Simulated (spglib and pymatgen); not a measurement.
# RbHg₂ in Imma

```cif
data_Hg8Rb4
_chemical_formula_sum 'Rb4 Hg8'
_space_group_name_H-M_alt 'Imma'
_space_group_IT_number 74
_space_group_name_Hall '-I 2b 2'
_cell_length_a 5.40662
_cell_length_b 8.45719
_cell_length_c 9.21951
_cell_angle_alpha 90.000
_cell_angle_beta 90.000
_cell_angle_gamma 90.000
loop_
_atom_site_label
_atom_site_type_symbol
_atom_site_symmetry_multiplicity
_atom_site_Wyckoff_symbol
_atom_site_fract_x
_atom_site_fract_y
_atom_site_fract_z
_atom_site_occupancy
Rb1 Rb 4 e 0.00000 0.25000 0.05195 1
Hg1 Hg 8 h 0.00000 0.06222 0.66448 1
```

Problem. Describe the stacking of atomic layers parallel to (011) and the surface mesh of an ideal cut.

Solution. Surface mesh 5.407 Å × 6.815 Å, angle 113.4°, area 33.82 Å². The stacking repeats (up to a lateral shift) every 6.232 Å. Layers (atoms within 0.1 Å grouped), per mesh:

```csv
layer,height (Å),atoms,gap to next (Å)
1,0.00,Rb,0.18
2,0.18,Hg,1.07
3,1.24,Hg,1.27
4,2.52,Hg,1.07
5,3.59,Hg,0.18
6,3.76,Rb,2.47
```

Coordinates from mp-9827 of the Materials Project (computed, not measured). Worked out with spglib and pymatgen to 0.01 Å.
